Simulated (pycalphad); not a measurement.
# Effect of Al content in Mn-Al

CALPHAD calculation (pycalphad, COST 507 light-alloy database (1999)), 1 atm. These are 1990s assessments: newer ones move some temperatures and phases. Phase fractions are per mole of atoms. Diffusion is slow at the low end, where real alloys seldom reach equilibrium.

Problem. One of these alloys has its liquidus at 1251 °C, its solidus at 1249 °C, and holds CBCC_A12 1.00 at 417 °C. Which?
(A) Mn-0.65Al (at.%)
(B) Mn-7.8Al (at.%)
(C) Mn-2.6Al (at.%)
(D) Mn-5.2Al (at.%)

Solution. A, Mn-0.65Al (at.%). The others: Mn-2.6Al (at.%), liquidus 1265, solidus 1260; Mn-5.2Al (at.%), liquidus 1280, solidus 1274; Mn-7.8Al (at.%), liquidus 1292, solidus 1286

CBCC_A12 is α-Mn.
